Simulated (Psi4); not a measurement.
CCl$_{2}$F$_{2}$, triplet, at the geometry of the source list (a higher spin typed on purpose: for a closed-shell molecule this is an excited state), atoms displaced at random by about 0.08 Å a coordinate; HF/6-31G, gradient in Psi4.

Here is a job for Psi4.
```
memory 2 GB

molecule mol {
0 3
  F    -0.169724   -0.928984   -0.978115
  C     0.087903   -0.083307    0.080652
  F    -0.071503   -0.872482    1.108044
  Cl   -1.320312    1.068561   -0.105166
  Cl    1.543403    0.764656   -0.014571
symmetry c1
no_reorient
no_com
}

set basis 6-31g
set reference uhf

gradient('scf')
print_variables()
```

What the program printed (banner, timings and long lists left out):

```
gradient() will perform analytic gradient computation.

   => Loading Basis Set <=

    Name: 6-31G
    Role: ORBITAL
    Keyword: BASIS

         ---------------------------------------------------------
                                   SCF
               by Justin Turney, Rob Parrish, Andy Simmonett
                          and Daniel G. A. Smith
                              UHF Reference
         ---------------------------------------------------------

  ==> Geometry <==

    Molecular point group: c1
    Full point group: C1

    Geometry (in Angstrom), charge = 0, multiplicity = 3:

       Center              X                  Y                   Z               Mass
    ------------   -----------------  -----------------  -----------------  -----------------
         F           -0.169724000000    -0.928984000000    -0.978115000000    18.998403162730
         C            0.087903000000    -0.083307000000     0.080652000000    12.000000000000
         F           -0.071503000000    -0.872482000000     1.108044000000    18.998403162730
         CL          -1.320312000000     1.068561000000    -0.105166000000    34.968852682000
         CL           1.543403000000     0.764656000000    -0.014571000000    34.968852682000

  Running in c1 symmetry.

  Rotational constants: A =      0.12711  B =      0.09027  C =      0.07107 [cm^-1]
  Rotational constants: A =   3810.57275  B =   2706.16447  C =   2130.67847 [MHz]
  Nuclear repulsion =  304.452647774780928

  Charge       = 0
  Multiplicity = 3
  Electrons    = 58
  Nalpha       = 30
  Nbeta        = 28

  ==> Algorithm <==

  SCF Algorithm Type is DF.
  DIIS enabled.
  MOM disabled.
  Fractional occupation disabled.
  Guess Type is SAD.
  Energy threshold   = 1.00e-08
  Density threshold  = 1.00e-08
  Integral threshold = 1.00e-12

  ==> Primary Basis <==

  Basis Set: 6-31G
    Blend: 6-31G
    Number of shells: 29
    Number of basis functions: 53
    Number of Cartesian functions: 53
    Spherical Harmonics?: false
    Max angular momentum: 1

   => Loading Basis Set <=

    Name: (6-31G AUX)
    Role: JKFIT
    Keyword: DF_BASIS_SCF

  ==> Integral Setup <==

  SCF_SUBTYPE=INCORE selected. In-core MEM_DF algorithm will be used.
  Using in-core AOs.

  ==> MemDFJK: Density-Fitted J/K Matrices <==

    J tasked:                   Yes
    K tasked:                   Yes
    wK tasked:                   No
    Algorithm:                 Core
    Schwarz Cutoff:           1E-12
    Mask sparsity (%):       4.3432
    Fitting Condition:        1E-10

   => Auxiliary Basis Set <=

  Basis Set: (6-31G AUX)
    Blend: CC-PVDZ-JKFIT
    Number of shells: 144
    Number of basis functions: 503
    Number of Cartesian functions: 503
    Spherical Harmonics?: false
    Max angular momentum: 3

  Minimum eigenvalue in the overlap matrix is 1.4159623795E-02.
  Reciprocal condition number of the overlap matrix is 3.5443358313E-03.
    Using symmetric orthogonalization.

  ==> Pre-Iterations <==

  SCF Guess: Superposition of Atomic Densities via on-the-fly atomic UHF (no occupation information).

   -------------------------
    Irrep   Nso     Nmo
   -------------------------
     A         53      53
   -------------------------
    Total      53      53
   -------------------------

  ==> Iterations <==

                           Total Energy        Delta E     RMS |[F,P]|

   @DF-UHF iter SAD: -1155.39279907844184   -1.15539e+03   0.00000e+00
   @DF-UHF iter   1: -1155.17553064330491    2.17268e-01   8.22095e-03 DIIS/ADIIS
   @DF-UHF iter   2: -1155.26457560083873   -8.90450e-02   5.09898e-03 DIIS/ADIIS
   @DF-UHF iter   3: -1155.29698806124452   -3.24125e-02   1.07748e-03 DIIS/ADIIS
   @DF-UHF iter   4: -1155.30595170841366   -8.96365e-03   7.10547e-04 DIIS/ADIIS
   @DF-UHF iter   5: -1155.31196394115614   -6.01223e-03   5.44344e-04 DIIS/ADIIS
   @DF-UHF iter   6: -1155.31720819394923   -5.24425e-03   3.04081e-04 DIIS/ADIIS
   @DF-UHF iter   7: -1155.31864678961460   -1.43860e-03   2.12940e-04 DIIS/ADIIS
   @DF-UHF iter   8: -1155.31936341503410   -7.16625e-04   1.46399e-04 DIIS/ADIIS
   @DF-UHF iter   9: -1155.31989989414842   -5.36479e-04   8.60200e-05 DIIS
   @DF-UHF iter  10: -1155.32011261813273   -2.12724e-04   5.25180e-05 DIIS
   @DF-UHF iter  11: -1155.32018527579771   -7.26577e-05   4.14505e-05 DIIS
   @DF-UHF iter  12: -1155.32022117949373   -3.59037e-05   3.25682e-05 DIIS
   @DF-UHF iter  13: -1155.32024732733612   -2.61478e-05   2.90624e-05 DIIS
   @DF-UHF iter  14: -1155.32026907129102   -2.17440e-05   2.71265e-05 DIIS
   @DF-UHF iter  15: -1155.32028727593979   -1.82046e-05   2.66159e-05 DIIS
   @DF-UHF iter  16: -1155.32032211459659   -3.48387e-05   2.58028e-05 DIIS
   @DF-UHF iter  17: -1155.32043298098051   -1.10866e-04   2.34641e-05 DIIS
   @DF-UHF iter  18: -1155.32056390244429   -1.30921e-04   2.18224e-05 DIIS
   @DF-UHF iter  19: -1155.32058269953814   -1.87971e-05   1.84439e-05 DIIS
   @DF-UHF iter  20: -1155.32075170028043   -1.69001e-04   6.52668e-05 DIIS
   @DF-UHF iter  21: -1155.32075084882445    8.51456e-07   6.22444e-05 DIIS
   @DF-UHF iter  22: -1155.32075060486818    2.43956e-07   6.09907e-05 DIIS
   @DF-UHF iter  23: -1155.32075267961523   -2.07475e-06   5.91749e-05 DIIS
   @DF-UHF iter  24: -1155.32075339297671   -7.13361e-07   6.12282e-05 DIIS
   @DF-UHF iter  25: -1155.32075116694728    2.22603e-06   5.93277e-05 DIIS
   @DF-UHF iter  26: -1155.32075189797365   -7.31026e-07   6.39890e-05 DIIS
   @DF-UHF iter  27: -1155.32075204514581   -1.47172e-07   5.48808e-05 DIIS
   @DF-UHF iter  28: -1155.32074510815323    6.93699e-06   1.18064e-05 DIIS
   @DF-UHF iter  29: -1155.32076246084307   -1.73527e-05   8.64828e-06 DIIS
   @DF-UHF iter  30: -1155.32077343349897   -1.09727e-05   3.86254e-06 DIIS
   @DF-UHF iter  31: -1155.32077755047749   -4.11698e-06   2.59853e-06 DIIS
   @DF-UHF iter  32: -1155.32077763897064   -8.84932e-08   1.63801e-06 DIIS
   @DF-UHF iter  33: -1155.32077764803330   -9.06266e-09   8.07458e-07 DIIS
   @DF-UHF iter  34: -1155.32077765122744   -3.19415e-09   7.98823e-08 DIIS
   @DF-UHF iter  35: -1155.32077765129111   -6.36646e-11   7.48443e-08 DIIS
   @DF-UHF iter  36: -1155.32077765131476   -2.36469e-11   2.28486e-08 DIIS
   @DF-UHF iter  37: -1155.32077765132067   -5.91172e-12   1.94223e-08 DIIS
   @DF-UHF iter  38: -1155.32077765132271   -2.04636e-12   7.30918e-09 DIIS
  Energy and wave function converged.

  ==> Post-Iterations <==

   @Spin Contamination Metric:   7.834786666E-03
   @S^2 Expected:                2.000000000E+00
   @S^2 Observed:                2.007834787E+00
   @S   Expected:                1.000000000E+00
   @S   Observed:                1.000000000E+00

    Orbital Energies [Eh]
    ---------------------

    Alpha Occupied:

[...]
    Alpha Virtual:

[...]
    Beta Occupied:

[...]
      28A     -0.488487

    Beta Virtual:

[...]
      53A      2.507543

    Final Occupation by Irrep:
              A
    DOCC [    28 ]
    SOCC [     2 ]
    NA   [    30 ]
    NB   [    28 ]

  @DF-UHF Final Energy: -1155.32077765132271

   => Energetics <=

    Nuclear Repulsion Energy =            304.4526477747809281
    One-Electron Energy =               -2204.8053795575142431
    Two-Electron Energy =                 745.0319541314105436
    Total Energy =                      -1155.3207776513227145

  UHF NO Occupations:
  HONO-2 :   28  A 1.9982779
  HONO-1 :   29  A 1.0000000
  HONO-0 :   30  A 1.0000000
  LUNO+0 :   31  A 0.0017221
  LUNO+1 :   32  A 0.0007317
  LUNO+2 :   33  A 0.0005879
  LUNO+3 :   34  A 0.0003803

Computation Completed

Properties will be evaluated at   0.000000,   0.000000,   0.000000 [a0]

Properties computed using the SCF density matrix

 Multipole Moments:

 ------------------------------------------------------------------------------------
     Multipole            Electronic (a.u.)      Nuclear  (a.u.)        Total (a.u.)
 ------------------------------------------------------------------------------------

 L = 1.  Multiply by 2.5417464519 to convert [e a0] to [Debye]
 Dipole X            :         -4.4693188            4.0608740           -0.4084448
 Dipole Y            :        -26.5663136           27.3096662            0.7433526
 Dipole Z            :          0.7857474           -0.7223591            0.0633882
 Magnitude           :                                                    0.8505400

 ------------------------------------------------------------------------------------

         ------------------------------------------------------------
                                   SCF GRAD
                          Rob Parrish, Justin Turney,
                       Andy Simmonett, and Alex Sokolov
         ------------------------------------------------------------

  ==> Geometry <==

    Molecular point group: c1
    Full point group: C1

    Geometry (in Angstrom), charge = 0, multiplicity = 3:

       Center              X                  Y                   Z               Mass
    ------------   -----------------  -----------------  -----------------  -----------------
         F           -0.169724000000    -0.928984000000    -0.978115000000    18.998403162730
         C            0.087903000000    -0.083307000000     0.080652000000    12.000000000000
         F           -0.071503000000    -0.872482000000     1.108044000000    18.998403162730
         CL          -1.320312000000     1.068561000000    -0.105166000000    34.968852682000
         CL           1.543403000000     0.764656000000    -0.014571000000    34.968852682000

  Nuclear repulsion =  304.452647774780928

  ==> Basis Set <==

  Basis Set: 6-31G
    Blend: 6-31G
    Number of shells: 29
    Number of basis functions: 53
    Number of Cartesian functions: 53
    Spherical Harmonics?: false
    Max angular momentum: 1

  ==> DFJKGrad: Density-Fitted SCF Gradients <==

    Gradient:                    1
    J tasked:                  Yes
    K tasked:                  Yes
    wK tasked:                  No
    Integrals threads:           1
    Schwarz Cutoff:          1E-12
    Fitting Condition:       1E-10

   => Auxiliary Basis Set <=

  Basis Set: (6-31G AUX)
    Blend: CC-PVDZ-JKFIT
    Number of shells: 144
    Number of basis functions: 503
    Number of Cartesian functions: 503
    Spherical Harmonics?: false
    Max angular momentum: 3

  -Total Gradient:
     Atom            X                  Y                   Z
    ------   -----------------  -----------------  -----------------
       1       -0.009721580805    -0.002768192392     0.019076461807
       2       -0.110593818396     0.142706800443     0.018817601360
       3       -0.003627120495     0.030820618975    -0.064479035619
       4        0.191855152273    -0.149186641118     0.023282715272
       5       -0.067912632578    -0.021572585913     0.003302257181

  Variable Map:
  ----------------------------------------------------------------------------
[...]
  Array Variable Map:
  ----------------------------------------------------------------------------
[...]
[...]
```
